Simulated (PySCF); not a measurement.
AlF, SMILES [F][Al] (connectivity only; charge and spin as stated), neutral, multiplicity 1.

Geometry optimised at PBE0-D3(BJ)/def2-TZVPD.

Two levels are set side by side: PBE/def2-TZVPD (PySCF) and ωB97X/def2-TZVPD (PySCF). Same geometry, gas phase. Differences are taken from unrounded values.

```csv
quantity,PBE
orbital gap (eV),4.14
highest occupied level (eV),-6.23
lowest empty level (eV),-2.09
dipole moment (D),1.44
mean polarisability (bohr³),40.3
```

### Question
These are the PBE values. What does ωB97X give? (The exact figures need the calculation; the answer reports its results.)

### Answer

| quantity | ωB97X | PBE minus ωB97X |
|---|---|---|
| orbital gap (eV) | 9.88 | -5.74 |
| highest occupied level (eV) | -9.36 | 3.13 |
| lowest empty level (eV) | 0.52 | -2.61 |
| dipole moment (D) | 1.41 | 0.03 |
| mean polarisability (bohr³) | 40.1 | 0.2 |

Without exact exchange PBE keeps part of each electron's self-repulsion, which lifts occupied levels and narrows the gap. Differences between two approximate levels are no errors against the true value.

Rough cost on one machine, each run with all the roots and properties that it gave: ωB97X against PBE within a factor of 2.
